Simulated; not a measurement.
Method: CAM-B3LYP-D3(BJ)/def2-TZVP. No frequencies were computed at this level.

Input for the program:
```yaml
crystal:
  periodic: [false, false, false]
  atoms:
    - { symbol: N, position_ang: [-1.653362, 0.062885, -0.122319] }
    - { symbol: Al, position_ang: [0.024313, -0.289336, -0.668847] }
    - { symbol: N, position_ang: [1.654531, -0.087648, 0.065476] }
    - { symbol: H, position_ang: [-1.919453, 0.556544, 0.722848] }
    - { symbol: H, position_ang: [-2.504489, -0.200383, -0.605498] }
    - { symbol: H, position_ang: [2.537713, -0.229703, -0.411257] }
    - { symbol: H, position_ang: [1.860747, 0.187642, 1.019597] }
basis:
  gaussian: { orbitals: def2-tzvp }
hamiltonian:
  xc: cam_b3lyp
  dispersion: d3bj
relax:
  max_steps: 150
magnetization:
  spin_polarized: true
  initial_magnetization: 1
```

Output:

```
Functional definition: CAM-B3LYP
745 factors; their error is unknown
267 factors; integrals over basis functions are off by at most 3.6e-6 eV
mean field evaluation 1: about -9630.0268 eV, gradient 5.9e1 eV
mean field evaluation 2: about -9619.9998 eV, gradient 7.3e1 eV
mean field evaluation 4: about -9643.1061 eV, gradient 9.0e-1 eV
mean field evaluation 8: about -9643.1276 eV, gradient 3.6e-2 eV
mean field evaluation 16: about -9643.1276 eV, gradient 3.7e-5 eV
mean field -9643.12762532 eV, -354.3784038838 hartree, gradient 3.7e-5 eV, S^2 0.751325; 0 other end points of the search recorded, 0 dependent functions left out
reference -9643.12773759 eV, -354.3784080097 hartree; 16, 15 occupied and 107, 108 virtual orbitals, 745 factors
relax step   1: F+E_penalty+E_count = -9643.21081868 eV  Δ(F+E_penalty+E_count) = +0.000e0 eV  max|allowed force component| = 5.103e-1 eV/Å  Δτ_max = 0.0000 Å  (29 SCF iters, accepted)
these checks for a lower state are left out or cut short: starts, cluster_reference, orbital_swaps, neighbouring_geometries, increment
745 factors; their error is unknown
267 factors; integrals over basis functions are off by at most 4.2e-6 eV
mean field -9643.25755125 eV, -354.3831785738 hartree, gradient 2.0e-5 eV, S^2 0.751198; 0 other end points of the search recorded, 0 dependent functions left out
reference -9643.25766147 eV, -354.3831826241 hartree; 16, 15 occupied and 107, 108 virtual orbitals, 745 factors
relax step   2: F+E_penalty+E_count = -9643.34230517 eV  Δ(F+E_penalty+E_count) = -1.315e-1 eV  max|allowed force component| = 3.031e-1 eV/Å  Δτ_max = 0.1767 Å  (34 SCF iters, accepted)
these checks for a lower state are left out or cut short: starts, cluster_reference, orbital_swaps, neighbouring_geometries, increment
745 factors; their error is unknown
267 factors; integrals over basis functions are off by at most 3.8e-6 eV
mean field -9643.26647692 eV, -354.3835065862 hartree, gradient 1.7e-5 eV, S^2 0.751119; 0 other end points of the search recorded, 0 dependent functions left out
reference -9643.26658644 eV, -354.3835106107 hartree; 16, 15 occupied and 107, 108 virtual orbitals, 745 factors
relax step   3: F+E_penalty+E_count = -9643.35166058 eV  Δ(F+E_penalty+E_count) = -9.355e-3 eV  max|allowed force component| = 4.865e-1 eV/Å  Δτ_max = 0.0894 Å  (32 SCF iters, accepted)
these checks for a lower state are left out or cut short: starts, cluster_reference, orbital_swaps, neighbouring_geometries, increment
745 factors; their error is unknown
267 factors; integrals over basis functions are off by at most 4.3e-6 eV
mean field evaluation 32: about -9643.2371 eV, gradient 2.9e0 eV
mean field -9643.28116140 eV, -354.3840462307 hartree, gradient 1.8e-5 eV, S^2 0.751119; 0 other end points of the search recorded, 0 dependent functions left out
reference -9643.28127016 eV, -354.3840502276 hartree; 16, 15 occupied and 107, 108 virtual orbitals, 745 factors
relax step   4: F+E_penalty+E_count = -9643.36667556 eV  Δ(F+E_penalty+E_count) = -1.501e-2 eV  max|allowed force component| = 1.527e-1 eV/Å  Δτ_max = 0.0418 Å  (32 SCF iters, accepted)
these checks for a lower state are left out or cut short: starts, cluster_reference, orbital_swaps, neighbouring_geometries, increment
745 factors; their error is unknown
267 factors; integrals over basis functions are off by at most 4.4e-6 eV
mean field -9643.28279176 eV, -354.3841061455 hartree, gradient 1.2e-5 eV, S^2 0.751120; 0 other end points of the search recorded, 0 dependent functions left out
reference -9643.28290021 eV, -354.3841101307 hartree; 16, 15 occupied and 107, 108 virtual orbitals, 745 factors
relax step   5: F+E_penalty+E_count = -9643.36846458 eV  Δ(F+E_penalty+E_count) = -1.789e-3 eV  max|allowed force component| = 6.378e-2 eV/Å  Δτ_max = 0.0306 Å  (34 SCF iters, accepted)
these checks for a lower state are left out or cut short: starts, cluster_reference, orbital_swaps, neighbouring_geometries, increment
745 factors; their error is unknown
267 factors; integrals over basis functions are off by at most 4.4e-6 eV
mean field -9643.28313732 eV, -354.3841188445 hartree, gradient 1.1e-5 eV, S^2 0.751114; 0 other end points of the search recorded, 0 dependent functions left out
reference -9643.28324548 eV, -354.3841228191 hartree; 16, 15 occupied and 107, 108 virtual orbitals, 745 factors
relax step   6: F+E_penalty+E_count = -9643.36891699 eV  Δ(F+E_penalty+E_count) = -4.524e-4 eV  max|allowed force component| = 9.924e-3 eV/Å  Δτ_max = 0.0179 Å  (33 SCF iters, accepted)
745 factors; their error is unknown
267 factors; integrals over basis functions are off by at most 4.4e-6 eV
mean field evaluation 64: about -9643.2831 eV, gradient 5.6e-3 eV
mean field -9643.28313732 eV, -354.3841188445 hartree, gradient 3.5e-5 eV, S^2 0.751114; 1 other end points of the search recorded, 0 dependent functions left out
reference -9643.28324548 eV, -354.3841228191 hartree; 16, 15 occupied and 107, 108 virtual orbitals, 745 factors
Total energy: -9643.36902515 eV, -354.3872751638 hartree
Atom 0 at    -1.522816     0.042954    -0.112523 Å, force    -0.008811     0.004332     0.005243 eV/Å
Atom 1 at     0.031249    -0.368909    -0.862893 Å, force    -0.000247    -0.002548    -0.004775 eV/Å
Atom 2 at     1.525080    -0.071784     0.047015 Å, force     0.009925     0.002599     0.007275 eV/Å
Atom 3 at    -1.641432     0.447784     0.803353 Å, force     0.004912    -0.001641    -0.000261 eV/Å
Atom 4 at    -2.417630    -0.092915    -0.552274 Å, force     0.003319    -0.001393    -0.002542 eV/Å
Atom 5 at     2.448379    -0.271040    -0.299929 Å, force    -0.003349    -0.001406    -0.002955 eV/Å
Atom 6 at     1.577170     0.313909     0.977250 Å, force    -0.005748     0.000057    -0.001984 eV/Å
Dipole moment:    -0.005236     0.063375     0.146364 e Å
```

Cost: around 16 core-seconds (rough).
